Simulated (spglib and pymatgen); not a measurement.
Space group C2/m (No. 12); a = 10.246 Å, b = 7.850 Å, c = 6.123 Å, α = γ = 90.00°, β = 113.32°

| atom | site | symmetry | x | y | z |
|---|---|---|---|---|---|
| Ba | 4i | m | 0.3360 | 0.5000 | 0.1617 |
| As | 8j | 1 | 0.1394 | 0.2361 | 0.3190 |
| As | 4i | m | 0.0061 | 0.5000 | 0.2998 |

**Question.** Expand the sites to the full conventional cell.

**Answer.** 16 atoms, in fractional coordinates:

```csv
atom,x,y,z
Ba,0.1640,0.0000,0.8383
Ba,0.3360,0.5000,0.1617
Ba,0.6640,0.5000,0.8383
Ba,0.8360,0.0000,0.1617
As,0.1394,0.2361,0.3190
As,0.1394,0.7639,0.3190
As,0.3606,0.2639,0.6810
As,0.3606,0.7361,0.6810
As,0.6394,0.2639,0.3190
As,0.6394,0.7361,0.3190
As,0.8606,0.2361,0.6810
As,0.8606,0.7639,0.6810
As,0.0061,0.5000,0.2998
As,0.4939,0.0000,0.7002
As,0.5061,0.0000,0.2998
As,0.9939,0.5000,0.7002
```

The structure is the DFT-relaxed one (GGA, GGA+U or r2SCAN) of Materials Project entry mp-15325. (spglib and pymatgen; tolerance 0.01 Å.)
